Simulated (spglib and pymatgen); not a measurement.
Simulated powder pattern, Cu Kα, λ = 1.54184 Å (kinematic, ideal powder, no thermal factors, no anomalous dispersion; the 14 strongest lines at most, above 1 %, up to 2θ = 90°):

| 2θ (°) | I/Imax (%) |
|---|---|
| 8.76 | 54 |
| 23.74 | 43 |
| 26.76 | 80 |
| 27.16 | 42 |
| 27.19 | 74 |
| 27.22 | 43 |
| 27.59 | 32 |
| 29.27 | 100 |
| 29.34 | 76 |
| 30.31 | 58 |
| 30.53 | 45 |
| 30.66 | 46 |
| 35.57 | 66 |
| 42.82 | 31 |

Problem. Which structure gives this pattern?
A. RbEu2I5, P2₁/c (No. 14), a = 10.0958 Å, b = 9.0398 Å, c = 14.3320 Å, α = γ = 90.00°, β = 90.26°
B. Rb3ScI6, Fm-3m (No. 225), a = b = c = 12.7283 Å, α = β = γ = 90.00°
C. Rb2NdI5, Pnma (No. 62), a = 14.8034 Å, b = 10.0109 Å, c = 9.3556 Å, α = β = γ = 90.00°
D. RbEu2Cl7, Pnma (No. 62), a = 13.6104 Å, b = 7.1697 Å, c = 13.1587 Å, α = β = γ = 90.00°

Solution. A, RbEu2I5, P2₁/c (No. 14), a = 10.0958 Å, b = 9.0398 Å, c = 14.3320 Å, α = γ = 90.00°, β = 90.26°

Other candidates: Rb2NdI5, DFT-relaxed, Materials Project mp-1209575; Rb3ScI6, DFT-relaxed, Materials Project mp-1114154; RbEu2Cl7, DFT-relaxed, Materials Project mp-1210291.

The structure is the DFT-relaxed one (GGA, GGA+U or r2SCAN) of Materials Project entry mp-29612. (spglib and pymatgen; tolerance 0.01 Å.)
